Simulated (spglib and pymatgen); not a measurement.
An unreduced description of a crystal follows.

```cif
data_ErFe2Si2
_chemical_formula_sum 'Er1 Fe2 Si2'
_space_group_name_H-M_alt 'P 1'
_space_group_IT_number 1
_cell_length_a 5.46009
_cell_length_b 7.82555
_cell_length_c 3.86087
_cell_angle_alpha 104.281
_cell_angle_beta 45.000
_cell_angle_gamma 134.245
loop_
_space_group_symop_operation_xyz
  'x, y, z'
loop_
_atom_site_label
_atom_site_type_symbol
_atom_site_fract_x
_atom_site_fract_y
_atom_site_fract_z
_atom_site_occupancy
Er1 Er 0.15212 0.89733 0.46845 1
Fe1 Fe 0.90212 0.39733 0.46845 1
Fe2 Fe 0.40212 0.39733 0.46845 1
Si1 Si 0.03411 0.15199 0.21379 1
Si2 Si 0.27013 0.64267 0.72311 1
```

Q: Find the space group, the conventional cell and the occupied Wyckoff positions.

A: Tetragonal, point group 4/mmm, Pearson symbol tI10; the primitive cell holds 5 atoms. Sites, in one of the equivalent choices of origin:

Space group I4/mmm (No. 139); a = b = 3.8609 Å, c = 9.7925 Å, α = β = γ = 90.00°

```csv
atom,site,symmetry,x,y,z
Er,2a,4/mmm,0.0000,0.0000,0.0000
Fe,4d,-4m2,0.0000,0.5000,0.2500
Si,4e,4mm,0.0000,0.0000,0.3727
```

Structure: Materials Project mp-5688, relaxed with DFT. (spglib and pymatgen; tolerance 0.01 Å.)
